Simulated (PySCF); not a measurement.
Gas-phase reaction: 6 B + 3 O₂ + 3 F₂ → 2 B₃O₃F₃

Energies from PySCF (xtb for GFN2), thermal terms from the rigid-rotor harmonic-oscillator model, ideal gas at 1 bar. Table values come from the NASA 1993 polynomials. After a fit of one offset per element over all species, the range-separated, M06-2X, PBE0/def2-QZVP and CCSD(T)/def2-TZVPP enthalpies, where run, lie to one side of the table for B₃O₃F₃ (-22 kJ/mol): a fault of the table's entry, another state or a shared error of the levels is possible; this was not checked at source. † marks an energy on the PBE0/def2-TZVP geometry and frequencies; other levels use their own. MP2 and CCSD(T) freeze the core. Open shells (unrestricted): B (multiplicity 2), O₂ (multiplicity 3); the rest are closed-shell singlets. GFN2 has no spin-polarisation term. Spin-orbit splitting is ignored; it lowers the true energy and changes the entropy of B. B3LYP is the form with VWN-RPA correlation. MP2 isn't extrapolated to the basis-set limit. CCSD(T) isn't extrapolated to the basis-set limit. The table's entry may be an old estimate for B₃O₃F₃ (not checked at source).

```csv
level,"ΔH°(298 K), kJ"
table,-8090.3
B3LYP/def2-TZVP†,…
BLYP/def2-TZVP†,…
CCSD(T)/def2-SVP†,…
GFN2-xTB,-9512.3
M06-2X/def2-TZVP†,-8381.7
MP2/def2-SVP†,-8418.0
MP2/def2-TZVPP†,-8377.3
PBE/def2-SVP,-8188.3
PBE0/def2-QZVP†,…
PBE0/def2-TZVP,-8148.3
```

**Question.** Some entries are withheld; supply them.

**Answer.** 
- B3LYP/def2-TZVP†, ΔH°(298 K), kJ: -8028.1
- BLYP/def2-TZVP†, ΔH°(298 K), kJ: -7792.3
- CCSD(T)/def2-SVP†, ΔH°(298 K), kJ: -8069.7
- PBE0/def2-QZVP†, ΔH°(298 K), kJ: -8163.2
